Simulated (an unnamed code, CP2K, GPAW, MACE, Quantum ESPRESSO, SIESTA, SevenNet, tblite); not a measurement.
# Random rock-salt alloy of CaS and PbS (64 atoms) in SIESTA

How do the settings of SIESTA change the result for random rock-salt alloy of CaS and PbS (64 atoms)? A plane-wave run serves as the yardstick.

Program: SIESTA 5.4.2. Level of theory: the method is named at each step. Results are calculated unless marked as measured.

### 1. The starting structure

The cell holds 64 atoms: 12 Pb, 32 S and 20 Ca. Cell: a = 11.565 Å, b = 11.565 Å, c = 11.565 Å, α = 90.0°, β = 90.0°, γ = 90.0°. It derives from CaS (rock-salt), repeated 2×2×2. Rock-salt CaS, 2 x 2 x 2 conventional cells, 12 of 32 Ca sites given to Pb at random (x = 0.375), lattice by Vegard's rule (a = 5.782 Å); not relaxed, displaced by a Gaussian of 0.02 Å. Then every atom was moved at random, 0.05 Å r.m.s. a Cartesian component.

The yardstick, on the same geometry:

```
method                                           : Kohn-Sham DFT, PBE, PAW, plane waves (unnamed code); cutoff 420 eV, Γ point, fermi-dirac smearing of 0.05 eV; PAW set soft_2
r.m.s. force component                           : 0.4182 eV/Å
longest force                                    : 1.355 eV/Å
pressure                                         : 2.794 GPa
gap (highest filled to lowest empty level) : 1.828 eV
SCF cycles                                       : 8
time                                             : 8.4 s on 8 threads of Arm Neoverse V2, shared host
CPU time                                         : 62 s
```

### 2. PBE, DZP, shift 0.01 Ry, mesh 300 Ry

Method: Kohn-Sham DFT, PBE, PseudoDojo 0.4.1 norm-conserving pseudopotentials (converted to PSML), numerical atomic orbitals (DZP), diagonalisation.

The .psml files are PseudoDojo norm-conserving potentials that we converted to this format, checked against plane waves on the same files for H, C, O, Si, Ge and Ca alone.

input.fdf reads:

```
SystemLabel cell
NumberOfAtoms 64
NumberOfSpecies 3
%block ChemicalSpeciesLabel
  1 82 Pb
  2 16 S
  3 20 Ca
%endblock ChemicalSpeciesLabel
LatticeConstant 1.0 Ang
%block LatticeVectors
  11.56460 0.00000 0.00000
  0.00000 11.56460 0.00000
  0.00000 0.00000 11.56460
%endblock LatticeVectors
PAO.BasisSize DZP
PAO.EnergyShift 0.01 Ry
XC.Functional GGA
XC.Authors PBE
MeshCutoff 300 Ry
%block kgrid_Monkhorst_Pack
  1 0 0 0.0
  0 1 0 0.0
  0 0 1 0.0
%endblock kgrid_Monkhorst_Pack
SolutionMethod diagon
OccupationFunction FD
ElectronicTemperature 580 K
SCF.Mixer.Method Pulay
SCF.Mixer.Weight 0.05
SCF.Mixer.History 8
SCF.Mix Hamiltonian
MaxSCFIterations 300
SCF.DM.Tolerance 1e-04
SCF.H.Tolerance 1.0e-3 eV
WriteForces T
Write.HirshfeldPop T
Write.VoronoiPop T
Write.DM F
Write.H F
XML.Write F
AtomicCoordinatesFormat Fractional
%block AtomicCoordinatesAndAtomicSpecies
  0.99598 0.99910 0.99366 1
  0.25642 0.99880 0.99511 2
  0.99717 0.25211 0.25556 1
  0.24990 0.25005 0.25150 2
  0.24374 0.99857 0.25037 3
  0.00138 0.00168 0.24691 2
  0.25176 0.24286 0.00148 3
  0.00417 0.24185 0.00221 2
  0.01004 0.99426 0.50413 1
  0.24322 0.00017 0.50062 2
  0.99513 0.24849 0.74713 3
  0.24340 0.25534 0.73996 2
  0.25248 0.99901 0.74588 3
  0.00146 0.99652 0.75238 2
  0.24822 0.25503 0.50508 1
  0.00236 0.25388 0.49972 2
  0.00695 0.50208 0.00232 3
  0.24655 0.50011 0.99386 2
  0.99780 0.74224 0.25061 1
  0.25539 0.75520 0.25569 2
  0.24992 0.49888 0.24459 3
  0.00498 0.50203 0.25252 2
  0.25739 0.75215 0.99776 1
  0.00555 0.75249 0.99638 2
  0.99528 0.49448 0.49781 1
  0.25181 0.49538 0.50710 2
  0.00177 0.74707 0.75937 3
  0.24743 0.74916 0.75413 2
  0.25351 0.49315 0.74399 3
  0.99324 0.49276 0.74426 2
  0.24556 0.74487 0.50249 3
  0.99801 0.74861 0.49645 2
  0.49924 0.01275 0.99955 3
  0.75391 0.99952 0.99879 2
  0.49178 0.25580 0.25448 1
  0.75101 0.25019 0.24410 2
  0.74653 0.99538 0.25884 3
  0.49531 0.99365 0.24850 2
  0.74835 0.24826 0.00302 3
  0.50384 0.25189 0.99971 2
  0.50007 0.00096 0.50033 3
  0.74661 0.00048 0.49786 2
  0.50223 0.24577 0.74953 3
  0.74881 0.25033 0.75223 2
  0.74903 0.99743 0.74913 1
  0.49398 0.00546 0.75096 2
  0.75612 0.25738 0.49820 3
  0.49108 0.25013 0.49837 2
  0.50190 0.49523 0.00307 3
  0.74401 0.49965 0.99824 2
  0.49982 0.74880 0.25216 3
  0.74902 0.74644 0.24421 2
  0.75478 0.49775 0.25539 1
  0.50108 0.50468 0.24628 2
  0.74575 0.75611 0.00058 3
  0.49187 0.74476 0.00316 2
[... 4 atom lines left out ...]
  0.74433 0.49489 0.74747 1
  0.49614 0.49710 0.74915 2
  0.75428 0.75950 0.51210 1
  0.50219 0.74551 0.50940 2
%endblock AtomicCoordinatesAndAtomicSpecies
```

Run with:

```sh
OMP_NUM_THREADS=1 siesta < input.fdf > output.txt
```

The program printed:

```text
Version         : 5.4.2
reinit: System Name:
reinit: System Label: cell
initatom: Reading input for the pseudopotentials and atomic orbitals ----------
Species number:   1 Atomic number:   82 Label: Pb
Species number:   2 Atomic number:   16 Label: S
Species number:   3 Atomic number:   20 Label: Ca
Ground state valence configuration (from tables):   6s02  6p02  6d00  5f00
Ground state valence configuration (from tables):   3s02  3p04  3d00  4f00
Ground state valence configuration (from tables):   4s02  4p00  3d00  4f00
---- Processing specs for species: Pb
GGA--PBE XC_GGA_X_PBE--XC_GGA_C_PBE pb
Semicore shell(s) with 10 electrons included in the valence for Pb
---- Processing specs for species: S
GGA--PBE XC_GGA_X_PBE--XC_GGA_C_PBE pb
---- Processing specs for species: Ca
GGA--PBE XC_GGA_X_PBE--XC_GGA_C_PBE pb
Semicore shell(s) with  8 electrons included in the valence for Ca
Semicore shell(s): 5d
Fallback to non-perturbative polarization scheme for Pb
Please see the manual if this is not desired in principle
Semicore shell(s): 3s 3p
Fallback to non-perturbative polarization scheme for Ca
Please see the manual if this is not desired in principle
Pb pseudopotential only contains V_ls up to l=2 -- lmxkb reset.
S pseudopotential only contains V_ls up to l=2 -- lmxkb reset.
Using PAO.SplitTailNorm
%block ChemicalSpeciesLabel
    1   82 Pb                      # Species index, atomic number, species label
    2   16 S                       # Species index, atomic number, species label
    3   20 Ca                      # Species index, atomic number, species label
%endblock ChemicalSpeciesLabel
%block PAO.Basis                 # Define Basis set
Pb                    4                    # Species label, number of l-shells
 n=6   0   2                         # n, l, Nzeta
   5.458      3.944
   1.000      1.000
 n=6   1   2                         # n, l, Nzeta
   7.641      5.652
[...]
n=5   2   1                         # n, l, Nzeta
   3.677
   1.000
[...]
7.641
[...]
S                     2                    # Species label, number of l-shells
[...]
n=3   1   2 P   1                   # n, l, Nzeta, Polarization, NzetaPol
[...]
Ca                    4                    # Species label, number of l-shells
[...]
8.412      6.393
   1.000      1.000
 n=3   1   1                         # n, l, Nzeta
[...]
n=4   1   1                         # n, l, Nzeta
   8.412
   1.000
%endblock PAO.Basis
coor:   Atomic-coordinates input format  =     Fractional
siesta: System type = bulk
initatomlists: Number of atoms, orbitals, and projectors:     64   812  1152
siesta: ******************** Simulation parameters ****************************
Total number of electrons:   560.000000
Total ionic charge:   560.000000
 Kpoints in:            1 . Kpoints trimmed:            1
siesta: k-grid: Number of k-points = 1
siesta: k-points from Monkhorst-Pack grid
siesta: k-cutoff (effective) =     5.782 Ang
siesta: k-point supercell and displacements
siesta: k-grid:     1     0     0      0.000
siesta: k-grid:     0     1     0      0.000
siesta: k-grid:     0     0     1      0.000
                     ====================================
                        Single-point calculation
                     ====================================
outcell: Unit cell vectors (Ang):
       11.564600    0.000000    0.000000
        0.000000   11.564600    0.000000
        0.000000    0.000000   11.564600
outcell: Cell vector modules (Ang)   :   11.564600   11.564600   11.564600
outcell: Cell angles (23,13,12) (deg):     90.0000     90.0000     90.0000
outcell: Cell volume (Ang**3)        :   1546.6493
Gamma-point calculation with multiply-connected orbital pairs
Gamma-point calculation with multiply-connected orbital pairs
Folding of H and S implicitly performed
Folding of H and S implicitly performed
new_DM -- step:     1
Initializing Density Matrix...
Attempting to read DM from file... Failed...
DM filled with atomic data:
InitMesh: MESH = 128 x 128 x 128 = 2097152
InitMesh: Mesh cutoff (required, used) =   300.000   338.580 Ry
stepf: Fermi-Dirac step function
        iscf     Eharris(eV)        E_KS(eV)     FreeEng(eV)     dDmax    Ef(eV) dHmax(eV)
   scf:    1   -53651.597368   -53682.034611   -53682.034611  1.583235 -3.506711  6.111572
   scf:    2   -53689.594936   -53685.891576   -53685.891576  0.012700 -3.525292  5.381385
   scf:    3   -53705.025477   -53698.628184   -53698.628184  0.092232 -3.610166  2.034341
[...]
scf:   16   -53699.811185   -53699.811184   -53699.811185  0.000134 -3.561598  0.000310
   scf:   17   -53699.811184   -53699.811184   -53699.811185  0.000004 -3.561597  0.000281
SCF Convergence by DM+H criterion
max |DM_out - DM_in|         :     0.0000038923
max |H_out - H_in|      (eV) :     0.0002807402
SCF cycle converged after 17 iterations
Using DM_out to compute the final energy and forces
siesta: E_KS(eV) =           -53699.8112
siesta: E_KS - E_eggbox =    -53699.8112
siesta: Atomic forces (eV/Ang):
     1    0.569352   -0.072970    0.675732
     2   -0.066063    0.465645    0.105661
     3    0.081501   -0.542748   -0.337460
[...]
63   -0.140790   -0.529968   -0.962320
    64   -0.547755    0.690901   -0.713551
----------------------------------------
   Tot   -0.016309    0.008040   -0.014661
----------------------------------------
   Max    1.330162
   Res    0.474141    sqrt( Sum f_i^2 / 3N )
----------------------------------------
   Max    1.330162    constrained
Stress tensor Voigt[x,y,z,yz,xz,xy] (kbar):      -54.47      -63.18      -58.70       -0.25        0.83        0.51
(Free)E + p*V (eV/cell)   -53643.0675
Target enthalpy (eV/cell)   -53699.8112
siesta: Program's energy decomposition (eV):
siesta: Ebs     =    -10393.594400
siesta: Eions   =     74702.413942
siesta: Ena     =     13644.332999
siesta: Ekin    =     21794.171098
siesta: Enl     =     -1526.964024
siesta: DEna    =       386.506102
siesta: DUscf   =        14.274645
siesta: Ex      =    -12376.119596
siesta: Ec      =      -933.598467
siesta: Exc     =    -13309.718063
siesta: Eharris =    -53699.811184
siesta: Etot    =    -53699.811184
siesta: FreeEng =    -53699.811185
siesta: Final energy (eV):
siesta:  Band Struct. =  -10393.594400
siesta:       Kinetic =   21794.171098
siesta:       Hartree =   10356.410880
siesta:         Exch. =  -12376.119596
siesta:         Corr. =    -933.598467
siesta:   Exch.-corr. =  -13309.718063
siesta:  Ion-electron =  -42737.531812
siesta:       Ion-ion =  -29803.143288
siesta:         Total =  -53699.811184
siesta:         Fermi =      -3.561597
siesta: Stress tensor (static) (eV/Ang**3):
siesta:    -0.033996    0.000318    0.000519
siesta:     0.000318   -0.039433   -0.000158
siesta:     0.000519   -0.000158   -0.036636
siesta: Cell volume =       1546.649294 Ang**3
siesta: Pressure (static):
siesta:                Solid            Molecule  Units
siesta:           0.00039958          0.00019463  Ry/Bohr**3
siesta:           0.03668812          0.01787005  eV/Ang**3
siesta:          58.78085302         28.63097753  kBar
    Orbital volume contribution        =          48.841918 eV
    (Free)E + p_basis*V_orbitals       =      -53650.969267 eV
    (Free)Eharris+ p_basis*V_orbitals  =      -53650.969267 eV
Hirshfeld Atomic Populations:
Atom #   charge [q] valence [e]  Species
     1     0.300687   13.699313  Pb
     2    -0.268204    6.268204  S
     3     0.312030   13.687970  Pb
     4    -0.277308    6.277308  S
     5     0.228673    9.771327  Ca
     6    -0.308172    6.308172  S
     7     0.257041    9.742959  Ca
[...]
9     0.315685   13.684315  Pb
[...]
11     0.229376    9.770624  Ca
[...]
--------------------
 Total    -0.000019
Voronoi Atomic Populations:
Atom #   charge [q] valence [e]  Species
[...]
57     0.333236    9.666764  Ca
[...]
59     0.333934    9.666066  Ca
[...]
61     0.412572   13.587428  Pb
    62    -0.349639    6.349639  S
    63     0.343716   13.656284  Pb
    64    -0.357731    6.357731  S
--------------------
 Total    -0.000019
```

Banners, paths, timers and routine set-up lines are dropped from the logs unmarked, and long logs keep their key lines alone; longer cuts are marked.

Against the reference:

```yaml
r_m_s_force_component: 0.4741 eV/Å
r_m_s_difference_of_force_components: 171.6 meV/Å
longest_difference_of_force_vectors: 584.9 meV/Å
force_difference_over_r_m_s_force: 41.04 %
slope_of_forces_against_the_reference_s: 1.059
correlation_of_force_components: 0.9336
spacing_of_highest_filled_and_lowest_empty_level: 1.722 eV
gap_difference: -0.106 eV
pressure: 5.878 GPa
pressure_difference: 3.084 GPa
```

This run lies far from the reference in forces at the same functional.

Length of the force difference by element (eV/Å):

```csv
element,atoms,mean,most
Ca,20,0.31,0.58
Pb,12,0.16,0.30
S,32,0.28,0.48
```

Levels nearest the highest filled one (eV from it): -1.42, -1.39, -1.39, -1.36, -0.77, -0.66, -0.57, -0.51, -0.42, -0.10, -0.04, 0.00, 1.72, 1.77, 1.84, 1.89, 2.14, 2.48, 2.69, 2.91, 2.95, 3.02, 3.23, 3.25.

Local excerpt of 9 atoms (numbers count through the whole input) about S30, picked at random; x, y, z are measured from there.

```csv
atom,x,y,z,distance (Å),bonds,Hirshfeld charge (e),Fx,Fy,Fz (eV/Å)
S30,0.00,0.00,0.00,0.00,6,-0.26,0.57,0.43,0.71
Ca11,0.02,-2.82,0.03,2.83,6,0.23,0.13,-0.18,0.27
Pb25,0.02,0.02,-2.85,2.85,6,0.27,0.77,0.36,0.29
Pb61,-2.88,0.02,0.04,2.88,6,0.33,0.22,0.02,0.48
Ca27,0.10,2.94,0.17,2.95,6,0.24,-0.36,-0.15,-0.88
Ca17,0.16,0.11,2.98,2.99,6,0.25,-0.88,-0.26,-0.22
Ca29,3.01,0.00,0.00,3.01,6,0.24,-0.56,0.67,0.62
S58,-2.70,0.12,-2.83,3.91,6,-0.25,-0.94,-0.24,0.02
S16,0.11,-2.76,-2.83,3.95,6,-0.25,-0.65,-0.48,0.28
```

Forces lie 41 % from the reference's.

### 3. PBE, SZP, shift 0.01 Ry, mesh 300 Ry

Method: Kohn-Sham DFT, PBE, PseudoDojo 0.4.1 norm-conserving pseudopotentials (converted to PSML), numerical atomic orbitals (SZP), diagonalisation.

Changes to input.fdf since step 2:

```diff
@@ -14,3 +14,3 @@
 %endblock LatticeVectors
-PAO.BasisSize DZP
+PAO.BasisSize SZP
 PAO.EnergyShift 0.01 Ry
```

The program printed:

```text
Version         : 5.4.2
reinit: System Name:
reinit: System Label: cell
initatom: Reading input for the pseudopotentials and atomic orbitals ----------
Species number:   1 Atomic number:   82 Label: Pb
Species number:   2 Atomic number:   16 Label: S
Species number:   3 Atomic number:   20 Label: Ca
Ground state valence configuration (from tables):   6s02  6p02  6d00  5f00
Ground state valence configuration (from tables):   3s02  3p04  3d00  4f00
Ground state valence configuration (from tables):   4s02  4p00  3d00  4f00
---- Processing specs for species: Pb
[... lines left out ...]
        iscf     Eharris(eV)        E_KS(eV)     FreeEng(eV)     dDmax    Ef(eV) dHmax(eV)
[... lines left out ...]
SCF Convergence by DM+H criterion
[... lines left out ...]
SCF cycle converged after 16 iterations
[... lines left out ...]
   Max    1.375731
[... lines left out ...]
   Max    1.375731    constrained
Stress tensor Voigt[x,y,z,yz,xz,xy] (kbar):      -58.98      -67.83      -63.35       -0.15        0.85        0.45
[... lines left out ...]
siesta: FreeEng =    -53692.163827
[... lines left out ...]
siesta:         Fermi =      -3.359555
[... lines left out ...]
siesta:     0.000281   -0.042339   -0.000097
siesta:     0.000528   -0.000097   -0.039542
siesta: Cell volume =       1546.649294 Ang**3
siesta: Pressure (static):
siesta:                Solid            Molecule  Units
siesta:           0.00043091          0.00022186  Ry/Bohr**3
siesta:           0.03956449          0.02037034  eV/Ang**3
siesta:          63.38929530         32.63687910  kBar
    Orbital volume contribution        =          40.398666 eV
    (Free)E + p_basis*V_orbitals       =      -53651.765162 eV
    (Free)Eharris+ p_basis*V_orbitals  =      -53651.765162 eV
Hirshfeld Atomic Populations:
Atom #   charge [q] valence [e]  Species
     1     0.299217   13.700783  Pb
     2    -0.287281    6.287281  S
     3     0.309453   13.690547  Pb
     4    -0.292256    6.292256  S
     5     0.259793    9.740207  Ca
     6    -0.319718    6.319718  S
     7     0.285892    9.714108  Ca
[...]
9     0.312638   13.687362  Pb
[...]
11     0.262350    9.737650  Ca
[...]
--------------------
 Total    -0.000020
Voronoi Atomic Populations:
Atom #   charge [q] valence [e]  Species
[...]
57     0.360246    9.639754  Ca
[...]
59     0.355183    9.644817  Ca
[...]
61     0.402455   13.597545  Pb
    62    -0.361865    6.361865  S
    63     0.343721   13.656279  Pb
    64    -0.370682    6.370682  S
--------------------
 Total    -0.000020
```

Numbers from this run, and their distance from the reference:

- r.m.s. force component: 0.4798 eV/Å
- r.m.s. difference of force components: 177.1 meV/Å
- longest difference of force vectors: 611.4 meV/Å
- force difference over r.m.s. force: 42.34 %
- slope of forces against the reference's: 1.069
- correlation of force components: 0.9314
- gap (highest filled to lowest empty level): 1.781 eV
- gap difference: -0.0467 eV
- pressure: 6.339 GPa
- pressure difference: 3.545 GPa

This is a coarse setting, run to see what it loses.

Against the first run (41 %), the force difference from the reference is 42 %, with 616 basis functions against 812.

(Continued in part 2 of 2.)

[Also dropped from logs without a mark: logging warnings of Python, and SIESTA's first energy breakdown and zero terms.]

[Logs are printed without paths, hosts, clocks, repeated set-up lines and the standing remarks that a program may print on its own settings, such as how far it seeks lower states.]

[Hosts, paths, dates, database ids (printed as entryN), source tags and the programs' standing remarks are cut or masked in the printed files.]

[This study's Quantum ESPRESSO runs used version 7.5.]
